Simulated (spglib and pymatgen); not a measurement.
An unreduced description of a crystal follows.

```
Fe(NiO2)2
1.0
   -4.09521     4.09521     0.00000
    4.09521     0.00000     4.09521
    8.19042     8.19042     8.19042
Fe Ni O
2 4 8
Direct
  0.03659   0.45274   0.99551
  0.03659   0.45274   0.24551
  0.53659   0.45274   0.12051
  0.53659   0.95274   0.62051
  0.03659   0.95274   0.62051
  0.03659   0.45274   0.62051
  0.03659   0.98702   0.86194
  0.03659   0.91846   0.37908
  0.03659   0.45274   0.37908
  0.50231   0.91846   0.37908
  0.50231   0.38418   0.39622
  0.03659   0.45274   0.86194
  0.57087   0.98702   0.86194
  0.57087   0.52130   0.84480
```

### Question
Find the space group, the conventional cell and the occupied Wyckoff positions.

### Answer
Cubic, point group m-3m, Pearson symbol cF56, spinel structure; the primitive cell holds 14 atoms. Sites, in one of the equivalent choices of origin:

Space group Fd-3m, origin choice 1 (No. 227); a = b = c = 8.1904 Å, α = β = γ = 90.00°

```json
[
 {"atom": "Fe", "site": "8b", "symmetry": "-43m", "x": "0.5000", "y": "0.5000", "z": "0.5000"},
 {"atom": "Ni", "site": "16c", "symmetry": ".-3m", "x": "0.1250", "y": "0.1250", "z": "0.1250"},
 {"atom": "O", "site": "32e", "symmetry": ".3m", "x": "0.3664", "y": "0.3664", "z": "0.3664"}
]
```

Structure: Materials Project mp-640147, relaxed with DFT. Worked out with spglib and pymatgen to 0.01 Å.
